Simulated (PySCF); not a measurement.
Gas-phase reaction: Ge2O2 + 4 NO = 2 GeO2 + 2 N2O

Energies from PySCF (xtb for GFN2), thermal terms from the rigid-rotor harmonic-oscillator model, ideal gas at 1 bar. † marks an energy on the PBE0/def2-TZVP geometry and frequencies; other levels use their own. CCSD(T) freezes the core. 6-31G* has spherical d functions here. Open shells (unrestricted): NO (multiplicity 2, electronic degeneracy 4); the rest are closed-shell singlets. GFN2 has no spin-polarisation term. Spin-orbit splitting is ignored; it lowers the true energy and changes the entropy of NO. B3LYP is the form with VWN-RPA correlation. Ge: all electrons, no relativistic terms. Ge2O2, GeO2: computed as isolated molecules; such fragments, hydroxides, amides, oligomers or adducts are transient or little studied in the gas. CCSD(T) isn't extrapolated to the basis-set limit; its ΔH°(298 K) is -15.8 kJ in def2-SVP and -77.1 kJ in def2-TZVPP. The harmonic model lacks anharmonicity and excited electronic states, which grow with temperature; levels with a mode under 35 cm⁻¹ are left out. Warning, large T1 diagnostic: GeO2 (CCSD(T)/def2-TZVPP†).

ΔH° and ΔS° at 298 K: B3LYP/6-31G* -10 kJ, -212 J/K; BLYP/def2-TZVP† -160 kJ, -214 J/K; CCSD(T)/def2-TZVPP† -77 kJ, -214 J/K; GFN2-xTB -927 kJ, -216 J/K.

### Question
With the heat capacities included, give log10 K (1 bar) at 500, 600, 1200, 1800, 2500 K from B3LYP/6-31G*, BLYP/def2-TZVP†, CCSD(T)/def2-TZVPP†, GFN2-xTB.

### Answer
```csv
T (K),B3LYP/6-31G*,BLYP/def2-TZVP†,CCSD(T)/def2-TZVPP†,GFN2-xTB
500,-10.0,5.5,-3.2,85.5
600,-10.2,2.7,-4.5,69.4
1200,-10.5,-4.2,-7.8,29.1
1800,-10.5,-6.3,-8.8,15.8
2500,-10.4,-7.5,-9.2,8.4
```
